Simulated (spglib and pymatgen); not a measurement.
LiCu3: cubic, a = 5.7085 Å, b = 5.7085 Å, c = 5.7085 Å, α = 90.00°, β = 90.00°, γ = 90.00°.

Question: Give the spacings of the planes (2 -1 2) and (2 1 -2) and the angle between them.

Answer: d(2 -1 2) = 1.903 Å, d(2 1 -2) = 1.903 Å, angle between normals 96.4°; both lie in the zone [021].

Question: Give the spacings of the planes (231) and (131) and the angle between them.

Answer: d(231) = 1.526 Å, d(131) = 1.721 Å, angle between normals 14.8°; both lie in the zone [0 -1 3].

Question: Give the spacings of the planes (3 2 -2) and (1 1 -2) and the angle between them.

Answer: d(3 2 -2) = 1.385 Å, d(1 1 -2) = 2.331 Å, angle between normals 27.0°; both lie in the zone [-2 4 1].

Coordinates from mp-974058 of the Materials Project (computed, not measured). Analysis: spglib and pymatgen, 0.01 Å.
